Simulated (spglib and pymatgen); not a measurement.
Simulated powder pattern, Fe Kα, λ = 1.93735 Å (kinematic, ideal powder, no thermal factors, no anomalous dispersion; the 14 strongest lines at most, above 1 %, up to 2θ = 90°):

| 2θ (°) | I/Imax (%) |
|---|---|
| 19.22 | 47 |
| 26.27 | 100 |
| 28.02 | 33 |
| 33.14 | 86 |
| 39.01 | 39 |
| 39.53 | 31 |
| 41.58 | 29 |
| 43.46 | 33 |
| 58.33 | 14 |
| 60.11 | 21 |
| 62.51 | 15 |
| 64.01 | 15 |
| 66.11 | 24 |
| 80.31 | 18 |

Task: Which structure gives this pattern?
(A) V2O5, P2₁/m (No. 11), a = 6.2873 Å, b = 3.5539 Å, c = 7.2174 Å, α = γ = 90.00°, β = 90.14°
(B) V2O5, Pmmn, origin choice 1 (No. 59), a = 3.5518 Å, b = 11.6044 Å, c = 4.2634 Å, α = β = γ = 90.00°
(C) VGe2, P6₂22 (No. 180), a = b = 4.7742 Å, c = 6.5840 Å, α = β = 90.00°, γ = 120.00°
(D) VO2, C2/m (No. 12), a = 11.9762 Å, b = 3.6880 Å, c = 6.4050 Å, α = γ = 90.00°, β = 106.76°

Result: B, V2O5, Pmmn, origin choice 1 (No. 59), a = 3.5518 Å, b = 11.6044 Å, c = 4.2634 Å, α = β = γ = 90.00°

Other candidates: VO2, DFT-relaxed, Materials Project mp-541404; VGe2, DFT-relaxed, Materials Project mp-1084800; V2O5, DFT-relaxed, Materials Project mp-510568.

Coordinates from mp-25279 of the Materials Project (computed, not measured). By spglib and pymatgen, symprec 0.01 Å.
